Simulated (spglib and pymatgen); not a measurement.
LuFe5P3 in Pnma

Space group Pnma (No. 62); a = 11.7476 Å, b = 3.6313 Å, c = 10.2148 Å, α = β = γ = 90.00°

```csv
atom,site,symmetry,x,y,z
Lu,4c,.m.,0.2052,0.2500,0.9184
Fe,4c,.m.,0.0125,0.7500,0.2924
Fe,4c,.m.,0.4897,0.2500,0.4059
Fe,4c,.m.,0.1767,0.2500,0.2195
Fe,4c,.m.,0.1999,0.2500,0.6226
Fe,4c,.m.,0.4329,0.2500,0.0367
P,4c,.m.,0.1138,0.2500,0.4211
P,4c,.m.,0.3706,0.2500,0.2350
P,4c,.m.,0.1063,0.7500,0.1000
```

**Question.** Generate every atomic position in the conventional cell.

**Answer.** 36 atoms, in fractional coordinates:

```json
[
 {"atom": "Lu", "x": "0.2052", "y": "0.2500", "z": "0.9184"},
 {"atom": "Lu", "x": "0.2948", "y": "0.7500", "z": "0.4184"},
 {"atom": "Lu", "x": "0.7052", "y": "0.2500", "z": "0.5816"},
 {"atom": "Lu", "x": "0.7948", "y": "0.7500", "z": "0.0816"},
 {"atom": "Fe", "x": "0.0125", "y": "0.7500", "z": "0.2924"},
 {"atom": "Fe", "x": "0.4875", "y": "0.2500", "z": "0.7924"},
 {"atom": "Fe", "x": "0.5125", "y": "0.7500", "z": "0.2076"},
 {"atom": "Fe", "x": "0.9875", "y": "0.2500", "z": "0.7076"},
 {"atom": "Fe", "x": "0.0103", "y": "0.7500", "z": "0.9059"},
 {"atom": "Fe", "x": "0.4897", "y": "0.2500", "z": "0.4059"},
 {"atom": "Fe", "x": "0.5103", "y": "0.7500", "z": "0.5941"},
 {"atom": "Fe", "x": "0.9897", "y": "0.2500", "z": "0.0941"},
 {"atom": "Fe", "x": "0.1767", "y": "0.2500", "z": "0.2195"},
 {"atom": "Fe", "x": "0.3233", "y": "0.7500", "z": "0.7195"},
 {"atom": "Fe", "x": "0.6767", "y": "0.2500", "z": "0.2805"},
 {"atom": "Fe", "x": "0.8233", "y": "0.7500", "z": "0.7805"},
 {"atom": "Fe", "x": "0.1999", "y": "0.2500", "z": "0.6226"},
 {"atom": "Fe", "x": "0.3001", "y": "0.7500", "z": "0.1226"},
 {"atom": "Fe", "x": "0.6999", "y": "0.2500", "z": "0.8774"},
 {"atom": "Fe", "x": "0.8001", "y": "0.7500", "z": "0.3774"},
 {"atom": "Fe", "x": "0.0671", "y": "0.7500", "z": "0.5367"},
 {"atom": "Fe", "x": "0.4329", "y": "0.2500", "z": "0.0367"},
 {"atom": "Fe", "x": "0.5671", "y": "0.7500", "z": "0.9633"},
 {"atom": "Fe", "x": "0.9329", "y": "0.2500", "z": "0.4633"},
 {"atom": "P", "x": "0.1138", "y": "0.2500", "z": "0.4211"},
 {"atom": "P", "x": "0.3862", "y": "0.7500", "z": "0.9211"},
 {"atom": "P", "x": "0.6138", "y": "0.2500", "z": "0.0789"},
 {"atom": "P", "x": "0.8862", "y": "0.7500", "z": "0.5789"},
 {"atom": "P", "x": "0.1294", "y": "0.7500", "z": "0.7350"},
 {"atom": "P", "x": "0.3706", "y": "0.2500", "z": "0.2350"},
 {"atom": "P", "x": "0.6294", "y": "0.7500", "z": "0.7650"},
 {"atom": "P", "x": "0.8706", "y": "0.2500", "z": "0.2650"},
 {"atom": "P", "x": "0.1063", "y": "0.7500", "z": "0.1000"},
 {"atom": "P", "x": "0.3937", "y": "0.2500", "z": "0.6000"},
 {"atom": "P", "x": "0.6063", "y": "0.7500", "z": "0.4000"},
 {"atom": "P", "x": "0.8937", "y": "0.2500", "z": "0.9000"}
]
```

The structure is the DFT-relaxed one (GGA, GGA+U or r2SCAN) of Materials Project entry mp-1200053. By spglib and pymatgen, symprec 0.01 Å.
